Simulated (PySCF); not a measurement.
Gas-phase reaction: 2 VF₅ + O₂ ⇌ 2 VOF₃ + 4 F

Computed with PySCF and rigid-rotor harmonic-oscillator thermochemistry at 1 bar. † marks an energy on the PBE0/def2-TZVP geometry and frequencies; other levels use their own. MP2 and CCSD(T) freeze the core. Open shells (unrestricted): O₂ (multiplicity 3), F (multiplicity 2, electronic degeneracy 6); the rest are closed-shell singlets. Spin-orbit splitting is ignored; it lowers the true energy and changes the entropy of F. B3LYP is the form with VWN-RPA correlation. MP2 isn't extrapolated to the basis-set limit; its ΔH°(298 K) is 560.9 kJ in def2-SVP and 632.9 kJ in def2-TZVPP. CCSD(T) isn't extrapolated to the basis-set limit; its ΔH°(298 K) is 609.0 kJ in def2-SVP and 714.2 kJ in def2-TZVPP. The harmonic model lacks anharmonicity and excited electronic states, which grow with temperature; levels with a mode under 35 cm⁻¹ are left out. Soft modes under 120 cm⁻¹ make the harmonic entropy rough for VF₅. Warning, large T1 diagnostic: VF₅, VOF₃ (CCSD(T)/def2-TZVPP†).

```
level                ΔE electronic, kJ  ΔH°(298 K), kJ  ΔS°(298 K), J/K  ΔG°(600 K), kJ
-------------------  -----------------  --------------  ---------------  --------------
B3LYP/def2-TZVP†                   852             842              394             605
CCSD(T)/def2-TZVPP†                724             714              394             477
MP2/def2-TZVPP†                    643             633              394             396
PBE/def2-SVP                      1030            1021              393             785
PBE0/def2-SVP†                     840             830              394             593
r2SCAN/def2-TZVP†                  944             934              394             697
LDA/def2-TZVP†                    1270            1260              394            1023
```
ΔH° is lowest at MP2/def2-TZVPP† and highest at LDA/def2-TZVP†. No reference value is set beside these.
